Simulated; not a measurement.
Input for the program: R-PBE0/def2-TZVPP on C3H6O (SMILES CCC=O), a point of a torsion scan.

Input for the program:
```yaml
crystal:
  periodic: [false, false, false]
  atoms:
    - {symbol: C, position_ang: [-1.16211993, -0.24841541, 0.06553710]}
    - {symbol: C, position_ang: [0.12158759, 0.55340483, -0.09624783]}
    - {symbol: C, position_ang: [1.35470988, -0.29301913, 0.02867459]}
    - {symbol: O, position_ang: [1.37953586, -1.47261468, 0.23278889]}
    - {symbol: H, position_ang: [-1.18441769, -0.72571492, 1.04184799]}
    - {symbol: H, position_ang: [-2.03189016, 0.39613520, -0.03160117]}
    - {symbol: H, position_ang: [-1.21435395, -1.02702933, -0.69103525]}
    - {symbol: H, position_ang: [0.15681961, 1.04386102, -1.07337019]}
    - {symbol: H, position_ang: [0.18743304, 1.34408886, 0.65673681]}
    - {symbol: H, position_ang: [2.29418837, 0.28695041, -0.08866188]}
basis:
  gaussian:
    orbitals: def2-TZVPP
hamiltonian:
  xc: {name: PBE0}
scf: {lower_state_search: off}
```

Question: What total energy does the run end on?

Answer: -192.9935 hartree.
